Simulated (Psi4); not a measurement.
C2HO2, doublet, geometry from GFN2-xTB; SVWN/3-21G (Psi4).

Psi4 was given this input:
```
memory 2 GB

molecule {
0 2
C     0.30015245    0.57654307   -0.00320973
C    -0.04616333   -0.74099440    0.01074143
O     0.81661887    1.61515168   -0.00946412
O    -1.12307586   -1.33031135   -0.00098104
H     0.92772123   -1.29201474    0.03837103
}

set {
  basis 3-21g
  reference uks
}

energy('svwn')
print_variables()
```

**Question.** What does Psi4 print? Leave out banner, timings and long lists.

**Answer.** 
```
   => Loading Basis Set <=

    Name: 3-21G
    Role: ORBITAL
    Keyword: BASIS

         ---------------------------------------------------------
                                   SCF
               by Justin Turney, Rob Parrish, Andy Simmonett
                          and Daniel G. A. Smith
                              UKS Reference
         ---------------------------------------------------------

  ==> Geometry <==

    Molecular point group: c1
    Full point group: C1

    Geometry (in Angstrom), charge = 0, multiplicity = 2:

       Center              X                  Y                   Z               Mass
    ------------   -----------------  -----------------  -----------------  -----------------
         C            0.316274223481     0.554078005114    -0.002542724343    12.000000000000
         C           -0.030041556519    -0.763459464886     0.011408435657    12.000000000000
         O            0.832740643481     1.592686615114    -0.008797114343    15.994914619570
         O           -1.106954086519    -1.352776414886    -0.000314034343    15.994914619570
         H            0.943843003481    -1.314479804886     0.039038035657     1.007825032230

  Running in c1 symmetry.

  Rotational constants: A =      3.33853  B =      0.15322  C =      0.14650 [cm^-1]
  Rotational constants: A = 100086.60664  B =   4593.55192  C =   4391.97867 [MHz]
  Nuclear repulsion =   94.937596257151171

  Charge       = 0
  Multiplicity = 2
  Electrons    = 29
  Nalpha       = 15
  Nbeta        = 14

  ==> Algorithm <==

  SCF Algorithm Type is DF.
  DIIS enabled.
  MOM disabled.
  Fractional occupation disabled.
  Guess Type is SAD.
  Energy threshold   = 1.00e-06
  Density threshold  = 1.00e-06
  Integral threshold = 1.00e-12

  ==> Primary Basis <==

  Basis Set: 3-21G
    Blend: 3-21G
    Number of shells: 22
    Number of basis functions: 38
    Number of Cartesian functions: 38
    Spherical Harmonics?: false
    Max angular momentum: 1

  ==> DFT Potential <==

   => LibXC <=

    Version 7.1.2
    S. Lehtola, C. Steigemann, M. J. T. Oliveira, and M. A. L. Marques,  SoftwareX 7, 1–5 (2018) (10.1016/j.softx.2017.11.002)

   => Composite Functional: SVWN <=

    Slater exchange
    Vosko, Wilk & Nusair (VWN5_RPA)
    P. A. M. Dirac,  Math. Proc. Cambridge Philos. Soc. 26, 376 (1930) (10.1017/S0305004100016108)
    F. Bloch,  Z. Phys. 57, 545 (1929) (10.1007/BF01340281)
    S. H. Vosko, L. Wilk, and M. Nusair,  Can. J. Phys. 58, 1200 (1980) (10.1139/p80-159)

    Deriv               =              1
    GGA                 =          FALSE
    Meta                =          FALSE

    Exchange Hybrid     =          FALSE
    MP2 Hybrid          =          FALSE

   => Exchange Functionals <=

    1.0000         XC_LDA_X

   => Correlation Functionals <=

    1.0000   XC_LDA_C_VWN_RPA

   => LibXC Density Thresholds  <==

    XC_LDA_C_VWN_RPA:  1.00E-15
    XC_LDA_X:  1.00E-15

   => Molecular Quadrature <=

    Radial Scheme          =       TREUTLER
    Pruning Scheme         =           NONE
    Nuclear Scheme         =       TREUTLER

    Blocking Scheme        =         OCTREE
    BS radius alpha        =              1
    Pruning alpha          =              1
    Radial Points          =             75
    Spherical Points       =            302
    Total Points           =         105858
    Total Blocks           =            861
    Max Points             =            255
    Max Functions          =             37
    Weights Tolerance      =       1.00E-15

   => Loading Basis Set <=

    Name: (3-21G AUX)
    Role: JKFIT
    Keyword: DF_BASIS_SCF

  ==> Integral Setup <==

  SCF_SUBTYPE=INCORE selected. In-core MEM_DF algorithm will be used.
  Using in-core AOs.

  ==> MemDFJK: Density-Fitted J/K Matrices <==

    J tasked:                   Yes
    K tasked:                    No
    wK tasked:                   No
    Algorithm:                 Core
    Schwarz Cutoff:           1E-12
[...]

  SCF Guess: Superposition of Atomic Densities via on-the-fly atomic UHF (no occupation information).

   -------------------------
    Irrep   Nso     Nmo
   -------------------------
     A         38      38
   -------------------------
    Total      38      38
   -------------------------

  ==> Iterations <==

                           Total Energy        Delta E     RMS |[F,P]|

   @DF-UKS iter SAD:  -224.51825426553583   -2.24518e+02   0.00000e+00
   @DF-UKS iter   1:  -224.59204756552805   -7.37933e-02   1.49932e-02 DIIS/ADIIS
   @DF-UKS iter   2:  -221.54867911248985    3.04337e+00   5.36823e-02 DIIS/ADIIS
   @DF-UKS iter   3:  -224.66969524743632   -3.12102e+00   1.05226e-02 DIIS/ADIIS
   @DF-UKS iter   4:  -224.68471683973320   -1.50216e-02   9.01612e-03 DIIS/ADIIS
   @DF-UKS iter   5:  -224.72866640095432   -4.39496e-02   2.05091e-03 DIIS/ADIIS
   @DF-UKS iter   6:  -224.73116445505835   -2.49805e-03   5.27138e-04 DIIS/ADIIS
   @DF-UKS iter   7:  -224.73136570790231   -2.01253e-04   2.78225e-04 DIIS/ADIIS
   @DF-UKS iter   8:  -224.73140899824290   -4.32903e-05   5.42681e-05 DIIS
   @DF-UKS iter   9:  -224.73141261585869   -3.61762e-06   1.06513e-05 DIIS
   @DF-UKS iter  10:  -224.73141275823468   -1.42376e-07   3.24220e-06 DIIS
   @DF-UKS iter  11:  -224.73141276600498   -7.77030e-09   2.95190e-07 DIIS
  Energy and wave function converged.

  ==> Post-Iterations <==

   Electrons on quadrature grid:
      Nalpha   =   15.0000028048 ; deviation = 2.805e-06
      Nbeta    =   14.0000019692 ; deviation = 1.969e-06
      Ntotal   =   29.0000047740 ; deviation = 4.774e-06

   @Spin Contamination Metric:   1.423189648E-03
   @S^2 Expected:                7.500000000E-01
   @S^2 Observed:                7.514231896E-01
   @S   Expected:                5.000000000E-01
   @S   Observed:                5.000000000E-01

    Orbital Energies [Eh]
    ---------------------

    Alpha Occupied:

[...]
    Alpha Virtual:

[...]
    Beta Occupied:

[...]
    Beta Virtual:

[...]
    Final Occupation by Irrep:
              A
    DOCC [    14 ]
    SOCC [     1 ]
    NA   [    15 ]
    NB   [    14 ]

  @DF-UKS Final Energy:  -224.73141276600498

   => Energetics <=

    Nuclear Repulsion Energy =             94.9375962571511707
    One-Electron Energy =                -495.2267160833627031
    Two-Electron Energy =                 202.5730515973682486
    DFT Exchange-Correlation Energy =     -27.0153445371617309
    Empirical Dispersion Energy =           0.0000000000000000
    VV10 Nonlocal Energy =                  0.0000000000000000
    Total Energy =                       -224.7314127660049792

  UHF NO Occupations:
  HONO-2 :   13  A 1.9998940
  HONO-1 :   14  A 1.9994980
  HONO-0 :   15  A 1.0000000
  LUNO+0 :   16  A 0.0005020
  LUNO+1 :   17  A 0.0001060
  LUNO+2 :   18  A 0.0000269
  LUNO+3 :   19  A 0.0000266

Computation Completed

Properties will be evaluated at   0.000000,   0.000000,   0.000000 [a0]

Properties computed using the SCF density matrix

 Multipole Moments:

 ------------------------------------------------------------------------------------
     Multipole            Electronic (a.u.)      Nuclear  (a.u.)        Total (a.u.)
 ------------------------------------------------------------------------------------

 L = 1.  Multiply by 2.5417464519 to convert [e a0] to [Debye]
 Dipole X            :         -0.1641599            0.8835064            0.7193465
 Dipole Y            :          1.5426101           -1.2311319            0.3114782
 Dipole Z            :         -0.0274321            0.0365532            0.0091211
 Magnitude           :                                                    0.7839396

 ------------------------------------------------------------------------------------

  Variable Map:
  ----------------------------------------------------------------------------
[...]
  Array Variable Map:
  ----------------------------------------------------------------------------
[...]
[...]
```
